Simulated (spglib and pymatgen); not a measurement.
An unreduced description of a crystal follows.

```yaml
crystal:
  lattice:
    - [15.19354, -9.10830, -1.71247]
    - [-6.02505, 6.43797, 4.78135]
    - [-4.08928, 0.25007, 12.43462]
  atoms:
    - { symbol: Br, position: [0.58017, 0.34964, 0.77512] }
    - { symbol: Br, position: [0.87903, 0.54660, 0.67664] }
    - { symbol: Br, position: [0.58017, 0.34964, 0.47626] }
    - { symbol: Br, position: [0.58017, 0.94888, 0.17664] }
    - { symbol: Br, position: [0.28131, 0.35116, 0.97550] }
    - { symbol: Br, position: [0.08017, 0.64926, 0.97588] }
    - { symbol: Br, position: [0.87903, 0.94736, 0.97626] }
    - { symbol: Br, position: [0.28131, 0.75192, 0.27512] }
    - { symbol: Br, position: [0.58017, 0.94888, 0.47550] }
    - { symbol: Br, position: [0.08017, 0.64926, 0.47588] }
    - { symbol: Mn, position: [0.58017, 0.14926, 0.72588] }
    - { symbol: Mn, position: [0.58017, 0.14926, 0.22588] }
    - { symbol: Rb, position: [0.58017, 0.64926, 0.13484] }
    - { symbol: Rb, position: [0.26225, 0.01342, 0.63484] }
    - { symbol: Rb, position: [0.08017, 0.14926, 0.72588] }
    - { symbol: Rb, position: [0.58017, 0.64926, 0.81692] }
    - { symbol: Rb, position: [0.89809, 0.28510, 0.31692] }
    - { symbol: Rb, position: [0.08017, 0.14926, 0.22588] }
```

Task: Find the space group, the conventional cell and the occupied Wyckoff positions.

Result: Tetragonal, point group 4/mmm, Pearson symbol tI36; the primitive cell holds 18 atoms. Sites, in one of the equivalent choices of origin:

Space group I4/mcm (No. 140); a = b = 9.258 Å, c = 15.200 Å, α = β = γ = 90.00°

| atom | site | symmetry | x | y | z |
|---|---|---|---|---|---|
| Rb | 4a | 422 | 0.0000 | 0.0000 | 0.2500 |
| Rb | 8h | m.2m | 0.1590 | 0.3410 | 0.0000 |
| Mn | 4b | -42m | 0.0000 | 0.5000 | 0.2500 |
| Br | 16l | ..m | 0.3506 | 0.1494 | 0.1498 |
| Br | 4c | 4/m.. | 0.0000 | 0.0000 | 0.0000 |

The structure is the DFT-relaxed one (GGA, GGA+U or r2SCAN) of Materials Project entry mp-1209364. (spglib and pymatgen; tolerance 0.01 Å.)
